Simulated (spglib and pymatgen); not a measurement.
Space group P-3m1 (No. 164); a = b = 3.112 Å, c = 15.151 Å, α = β = 90.00°, γ = 120.00°

```tsv
atom	site	symmetry	x	y	z
Li	2d	3m.	0.6667	0.3333	0.0837
Li	2d	3m.	0.3333	0.6667	0.2485
Mg	2d	3m.	0.6667	0.3333	0.4132
```

Problem. Describe the stacking of atomic layers parallel to (100) and the surface mesh of an ideal cut.

Solution. Surface mesh 3.112 Å × 15.151 Å, angle 90.0°, area 47.15 Å². The stacking repeats (up to a lateral shift) every 2.695 Å. Layers (atoms within 0.1 Å grouped), per mesh:

```tsv
layer	height (Å)	atoms	gap to next (Å)
1	0.00	Li2 Mg	0.90
2	0.90	Li2 Mg	1.80
```

Coordinates from mp-1094569 of the Materials Project (computed, not measured). Worked out with spglib and pymatgen to 0.01 Å.
